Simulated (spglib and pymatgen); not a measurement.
Space group P4/mbm (No. 127); a = 6.6117 Å, b = 6.6117 Å, c = 5.9317 Å, α = 90.00°, β = 90.00°, γ = 90.00°

```
atom  site  symmetry       x       y       z
----  ----  --------  ------  ------  ------
Ba      2a     4/m..  0.0000  0.0000  0.0000
Tb      4h      m.2m  0.1740  0.3260  0.5000
Pd      2d      m.mm  0.0000  0.5000  0.0000
O       2b     4/m..  0.5000  0.5000  0.5000
O       8k       ..m  0.3595  0.1405  0.2592
```

### Question
Do the factor-group analysis of the Γ-point phonons.

### Answer
Point group 4/mmm, 18 atoms in the primitive cell, 54 modes. Γ = 3A1g + 2A2g + 2B1g + 3B2g + 4Eg + 3A1u + 6A2u + 4B1u + B2u + 11Eu. Acoustic: A2u + Eu. IR active: 5A2u + 10Eu. Raman active: 3A1g + 2B1g + 3B2g + 4Eg. Silent: 2A2g + 3A1u + 4B1u + B2u. (Labels as in phonopy's character tables, standard setting.)

The structure is the DFT-relaxed one (GGA, GGA+U or r2SCAN) of Materials Project entry mp-9760. Worked out with spglib and pymatgen to 0.01 Å.
